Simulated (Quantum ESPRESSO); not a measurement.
```
CELL_PARAMETERS angstrom
      4.90104     0.00000     0.00000
      0.00000     4.90104     0.00000
      0.00000     0.00000     9.45465
ATOMIC_POSITIONS crystal
  Cs 0.00000 0.50000 0.30266
  Cs 0.50000 0.00000 0.69734
  Li 0.50000 0.00000 0.08060
  Li 0.00000 0.50000 0.91940
  Cl 0.00000 0.50000 0.67140
  Cl 0.50000 0.00000 0.32860
  Cl 0.00000 0.00000 0.00000
  Cl 0.50000 0.50000 0.00000
```
The geometry is a computed Materials Project entry, not a measured one. It is CsLiCl2 in P4/nmm; whether this form has been observed was not checked. Stability against distortions was not tested.

With PBE (a modified build of Quantum ESPRESSO; gradients by PAW reconstruction on its ground state; JTH PAW datasets, 25 Ha):

```
quantity           PBE
--------------  ------
Vzz Cs (a.u.)    0.392
Vzz Cl2 (a.u.)  -0.140
```

Cores are frozen. Against all-electron runs on small test molecules, this scheme's |Vzz| missed by −3 to −9 % on Cl. Cs had no test against all-electron runs. Spin–orbit coupling is left out, a limit on Cs.

Problem. What does the LDA, on its own JTH datasets and the same geometry, give?

Solution. 
```csv
quantity,LDA,LDA − PBE
Vzz Cs (a.u.),0.406,+0.014
Vzz Cl2 (a.u.),-0.129,+0.011
```

As single numbers, gradients under 0.02 a.u. lie near what cutoff and mesh leave (some 0.003 a.u. in our sweeps).
